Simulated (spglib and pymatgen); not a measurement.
YMgGa in P-62m

Space group P-62m (No. 189); a = b = 7.2630 Å, c = 4.4244 Å, α = β = 90.00°, γ = 120.00°

```csv
atom,site,symmetry,x,y,z
Y,3g,m2m,0.4255,0.4255,0.5000
Mg,3f,m2m,0.0000,0.2436,0.0000
Ga,2c,-6..,0.3333,0.6667,0.0000
Ga,1b,-62m,0.0000,0.0000,0.5000
```

Question: Expand the sites to the full conventional cell.

Answer: 9 atoms, in fractional coordinates:

```tsv
atom	x	y	z
Y	0.0000	0.5745	0.5000
Y	0.4255	0.4255	0.5000
Y	0.5745	0.0000	0.5000
Mg	0.0000	0.2436	0.0000
Mg	0.2436	0.0000	0.0000
Mg	0.7564	0.7564	0.0000
Ga	0.3333	0.6667	0.0000
Ga	0.6667	0.3333	0.0000
Ga	0.0000	0.0000	0.5000
```

Structure: Materials Project mp-5590, relaxed with DFT. Analysis: spglib and pymatgen, 0.01 Å.
